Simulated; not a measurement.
DFT, PBE, plane waves, the program's default PAW files: Sr, atoms displaced (from the phase in space group 140, mp-567826), 4 atoms. Basis and mesh were picked for this test and aren't claimed converged.

```json
{
 "cell": "6.88, 6.88, 6.88 Å; 105.7, 105.7, 117.4°",
 "distance_to_the_nearest_atom": "3.85 to 3.85 Å",
 "task": "md",
 "k mesh": "4×4×4",
 "hamiltonian.xc": "pbe",
 "kind_of_files": "paw",
 "scf.occupations.method": "fermi_dirac",
 "scf.occupations.width": "0.1 eV",
 "output.forces": "true",
 "md.timestep": "1 fs",
 "md.n_steps": "12",
 "md.ensemble": "nve",
 "md.temperature": "300 K",
 "md.initial_velocities": "maxwell_boltzmann",
 "md.seed": "7",
 "binding of workers (--pin)": "off",
 "k-point pools (--kpoint-pools)": "1",
 "memory maximum (--max-ram)": "8GiB",
 "accuracy": "medium (default)",
 "basis.precision": "auto (default)",
 "basis.xc_grid": "2 (default)",
 "scf.mixing.preconditioner": "auto (default)",
 "scf.convergence.dr2_threshold": "4e-09 (default)",
 "scf.lower_state_search": "light (default)",
 "k-points after symmetry": "36",
 "bands_at_the_start": "24",
 "electrons": "40",
 "plane waves at Γ": "4847",
 "cutoff (eV)": "420",
 "FFT grid": "48×48×48",
 "symmetry_operations": "1"
}
```

One run each.

All on 4 threads. Base settings, kept where nothing else is said: scf.eigensolver.kind = auto (default), scf.mixing.algorithm = auto (default) (md.density_extrapolation not set). The settings tried:
- scf.mixing.algorithm = broyden
- the base settings
- md.density_extrapolation = second_order
- md.density_extrapolation = transplant
- md.density_extrapolation = none
- scf.mixing.algorithm = anderson
- scf.eigensolver.kind = davidson

Question: Which settings need the fewest SCF iterations (all cycles of the run, searches included), which the most, and do any fail to converge?

Answer: Fewest SCF iterations (all cycles of the run, searches included): md.density_extrapolation = second_order (40). Most among those that reach the base run's result: md.density_extrapolation = none (79). All converged.

| setting | SCF iterations (all cycles of the run, searches included) | applications of H to a band | end |
|---|---|---|---|
| md.density_extrapolation = second_order | 40 | 120448 | converged |
| md.density_extrapolation = transplant | 45 | 154931 | converged |
| the base settings | 50 | 145802 | converged |
| scf.eigensolver.kind = davidson | 51 | 203848 | converged |
| scf.mixing.algorithm = broyden | 55 | 139456 | converged |
| scf.mixing.algorithm = anderson | 55 | 139879 | converged |
| md.density_extrapolation = none | 79 | 192202 | converged |

An iteration's cost differs between solvers, so these counts don't give the time.

Keys are those of the program.
